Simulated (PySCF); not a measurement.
Gas-phase reaction: GeBr2 + GeO2 = Ge2O2 + Br2

Method: PySCF energies plus ideal-gas RRHO corrections (1 bar). † marks an energy on the PBE0/def2-TZVP geometry and frequencies; other levels use their own. CCSD(T) freezes the core. All species are closed-shell singlets. Br, Ge: all electrons, no relativistic terms. GeO2, Ge2O2: computed as isolated molecules; such fragments, hydroxides, amides, oligomers or adducts are transient or little studied in the gas. CCSD(T) isn't extrapolated to the basis-set limit. Warning, large T1 diagnostic: GeO2 (CCSD(T)/def2-SVP†).

CCSD(T)/def2-SVP† gives ΔH°(298 K) = -74 kJ.

**Question.** What do M06-2X/def2-TZVP†, PBE/def2-SVP, PBE/def2-TZVP† give?

**Answer.** M06-2X/def2-TZVP†: -118 kJ; PBE/def2-SVP: -61 kJ; PBE/def2-TZVP†: -54 kJ. For scale, ΔH°(298 K) is -74 kJ at this level, -115 kJ at ωB97M-V/def2-TZVP†, and runs from -140 to -38 kJ over the 20 levels computed.
